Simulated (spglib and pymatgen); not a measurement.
**CeMg(NiH)$_{4}$ structure problem**

Space group Pmn2₁ (No. 31); a = 5.004 Å, b = 5.431 Å, c = 7.317 Å, α = 90.00°, β = 90.00°, γ = 90.00°

| atom | site | symmetry | x | y | z |
|---|---|---|---|---|---|
| Ce | 2a | m.. | 0.0000 | 0.6982 | 0.4886 |
| Mg | 2a | m.. | 0.0000 | 0.1838 | 0.7107 |
| Ni | 2a | m.. | 0.0000 | 0.0109 | 0.0911 |
| Ni | 2a | m.. | 0.0000 | 0.5505 | 0.1127 |
| Ni | 4b | 1 | 0.2540 | 0.2286 | 0.3656 |
| H | 2a | m.. | 0.0000 | 0.2808 | 0.9959 |
| H | 2a | m.. | 0.0000 | 0.0541 | 0.3130 |
| H | 4b | 1 | 0.2571 | 0.4909 | 0.2434 |

**Question.** Which lines does a powder of this crystal give with Ag Kα radiation (λ = 0.560885 Å)?

**Answer.** Simulated powder pattern, Ag Kα, λ = 0.560885 Å (kinematic, ideal powder, no thermal factors, no anomalous dispersion; the 30 strongest lines at most, above 1 %, up to 2θ = 30°):

| 2θ (°) | I/Imax (%) | hkl |
|---|---|---|
| 7.37 | 18 | (011) |
| 7.79 | 21 | (101) |
| 8.74 | 48 | (110) |
| 8.79 | 28 | (002) |
| 9.79 | 13 | (111) |
| 11.86 | 13 | (020) |
| 12.41 | 61 | (112) |
| 12.87 | 16 | (200) |
| 13.50 | 24 | (120) |
| 14.20 | 92 | (121) |
| 14.48 | 64 | (013) |
| 14.70 | 46 | (103) |
| 14.78 | 52 | (022) |
| 14.85 | 100 | (211) |
| 15.61 | 65 | (202) |
| 16.13 | 10.0 | (122) |
| 19.91 | 10 | (032) |
| 22.12 | 12 | (312) |
| 22.49 | 20 | (231) |
| 22.90 | 13 | (015) |
| 23.04 | 18 | (105) |
| 23.19 | 23 | (321) |
| 23.51 | 11 | (303) |
| 23.78 | 11 | (232) |
| 24.25 | 12 | (041) |
| 24.97 | 45 | (224) |
| 25.91 | 14 | (400) |
| 27.55 | 9.7 | (241) |
| 29.81 | 15 | (413)+(044) |
| 29.96 | 11 | (422) |

Coordinates from mp-1213828 of the Materials Project (computed, not measured). By spglib and pymatgen, symprec 0.01 Å.
